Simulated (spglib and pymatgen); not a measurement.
Simulated powder pattern, Fe Kα, λ = 1.93735 Å (kinematic, ideal powder, no thermal factors, no anomalous dispersion; the 14 strongest lines at most, above 1 %, up to 2θ = 90°):

| 2θ (°) | I/Imax (%) |
|---|---|
| 15.20 | 19 |
| 28.98 | 10 |
| 30.67 | 6.6 |
| 32.88 | 100 |
| 42.70 | 69 |
| 51.36 | 60 |
| 55.94 | 42 |
| 61.02 | 5.7 |
| 62.33 | 17 |
| 68.94 | 18 |
| 79.37 | 16 |
| 84.91 | 15 |
| 86.28 | 9.7 |
| 89.98 | 5.8 |

Problem. Which structure gives this pattern?
(A) Dy2TeO6, P2₁2₁2₁ (No. 19), a = 5.2533 Å, b = 9.0558 Å, c = 9.9130 Å, α = β = γ = 90.00°
(B) DyAgTe2, P3m1 (No. 156), a = b = 4.4710 Å, c = 7.3246 Å, α = β = 90.00°, γ = 120.00°
(C) Dy4Te3N2, P2₁/c (No. 14), a = 7.2480 Å, b = 11.7057 Å, c = 13.0305 Å, α = γ = 90.00°, β = 122.20°
(D) HoAgTe2, P3m1 (No. 156), a = b = 4.5054 Å, c = 7.3167 Å, α = β = 90.00°, γ = 120.00°

Solution. B, DyAgTe2, P3m1 (No. 156), a = b = 4.4710 Å, c = 7.3246 Å, α = β = 90.00°, γ = 120.00°

Other candidates: Dy4Te3N2, DFT-relaxed, Materials Project mp-1201962; HoAgTe2, DFT-relaxed, Materials Project mp-1223840; Dy2TeO6, DFT-relaxed, Materials Project mp-768313.

Coordinates from mp-1225301 of the Materials Project (computed, not measured). Worked out with spglib and pymatgen to 0.01 Å.
